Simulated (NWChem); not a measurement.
Molecule: C₃H₃F₃; SMILES C(=C/F)/C(F)F

```xyz
9

F      0.6805     2.1075     0.0000
C     -0.5661     1.6006     0.0000
C     -0.8043     0.2943     0.0000
C      0.2675    -0.7425     0.0000
F      0.1317    -1.5487     1.1008
F      0.1317    -1.5487    -1.1008
H     -1.3245     2.3772     0.0000
H     -1.8308    -0.0573     0.0000
H      1.2778    -0.3257     0.0000
```
Atoms are numbered in this order, from 1.

All runs: NWChem. Medium grid unless said otherwise, to which SCAN and Minnesota functionals are sensitive. All runs use the structure optimised with B3LYP/6-31G* (spherical d). Hybrids' shares of exact exchange are those that their runs print; pure functionals count as 0. The functionals differ in more than this share.

| row | share of exact exchange | highest occupied level (eV) |
|---|---|---|
| PBE/def2-SVP | 0.00 | -6.84 |
| r2SCAN/def2-SVP | 0.00 | -7.22 |
| B3LYP/def2-SVP | 0.20 | -7.97 |
| PBE0/def2-SVP | 0.25 | withheld |
| M06-2X/def2-SVP | 0.54 | -9.61 |

**Question.** Fit a straight line of the last column on the one before it, predict the withheld value, and compare with the run.

**Answer.** 
1. Means of the 4 shown rows: x = 0.185, y = -7.910. Slope Σ(x − x̄)(y − ȳ)/Σ(x − x̄)² = -0.9300/0.1947 = -4.777; intercept -7.026.
2. The shown rows scatter about the line by 0.135 (root mean square); the largest residual is -0.19, at r2SCAN/def2-SVP.
3. At x = 0.25 (PBE0/def2-SVP; inside the shown range) the line gives -8.22.
4. The run gives -8.27, -0.05 from the line, 0.4 times the scatter.
